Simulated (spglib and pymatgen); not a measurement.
## LiMgAsO4 in Pnma

Space group Pnma (No. 62); a = 10.5793 Å, b = 6.0508 Å, c = 4.9466 Å, α = 90.00°, β = 90.00°, γ = 90.00°

```tsv
atom	site	symmetry	x	y	z
Li	4a	-1	0.0000	0.0000	0.0000
Mg	4c	.m.	0.2252	0.7500	0.4939
As	4c	.m.	0.0943	0.2500	0.4349
O	8d	1	0.1711	0.0310	0.2783
O	4c	.m.	0.0981	0.2500	0.7801
O	4c	.m.	0.4450	0.2500	0.2035
```

Q: Generate every atomic position in the conventional cell.

A: 28 atoms, in fractional coordinates:

```json
[
 {"atom": "Li", "x": "0.0000", "y": "0.0000", "z": "0.0000"},
 {"atom": "Li", "x": "0.0000", "y": "0.5000", "z": "0.0000"},
 {"atom": "Li", "x": "0.5000", "y": "0.0000", "z": "0.5000"},
 {"atom": "Li", "x": "0.5000", "y": "0.5000", "z": "0.5000"},
 {"atom": "Mg", "x": "0.2252", "y": "0.7500", "z": "0.4939"},
 {"atom": "Mg", "x": "0.2748", "y": "0.2500", "z": "0.9939"},
 {"atom": "Mg", "x": "0.7252", "y": "0.7500", "z": "0.0061"},
 {"atom": "Mg", "x": "0.7748", "y": "0.2500", "z": "0.5061"},
 {"atom": "As", "x": "0.0943", "y": "0.2500", "z": "0.4349"},
 {"atom": "As", "x": "0.4057", "y": "0.7500", "z": "0.9349"},
 {"atom": "As", "x": "0.5943", "y": "0.2500", "z": "0.0651"},
 {"atom": "As", "x": "0.9057", "y": "0.7500", "z": "0.5651"},
 {"atom": "O", "x": "0.1711", "y": "0.0310", "z": "0.2783"},
 {"atom": "O", "x": "0.1711", "y": "0.4690", "z": "0.2783"},
 {"atom": "O", "x": "0.3289", "y": "0.5310", "z": "0.7783"},
 {"atom": "O", "x": "0.3289", "y": "0.9690", "z": "0.7783"},
 {"atom": "O", "x": "0.6711", "y": "0.0310", "z": "0.2217"},
 {"atom": "O", "x": "0.6711", "y": "0.4690", "z": "0.2217"},
 {"atom": "O", "x": "0.8289", "y": "0.5310", "z": "0.7217"},
 {"atom": "O", "x": "0.8289", "y": "0.9690", "z": "0.7217"},
 {"atom": "O", "x": "0.0981", "y": "0.2500", "z": "0.7801"},
 {"atom": "O", "x": "0.4019", "y": "0.7500", "z": "0.2801"},
 {"atom": "O", "x": "0.5981", "y": "0.2500", "z": "0.7199"},
 {"atom": "O", "x": "0.9019", "y": "0.7500", "z": "0.2199"},
 {"atom": "O", "x": "0.0550", "y": "0.7500", "z": "0.7035"},
 {"atom": "O", "x": "0.4450", "y": "0.2500", "z": "0.2035"},
 {"atom": "O", "x": "0.5550", "y": "0.7500", "z": "0.7965"},
 {"atom": "O", "x": "0.9450", "y": "0.2500", "z": "0.2965"}
]
```

Structure: Materials Project mp-8870, relaxed with DFT. (spglib and pymatgen; tolerance 0.01 Å.)
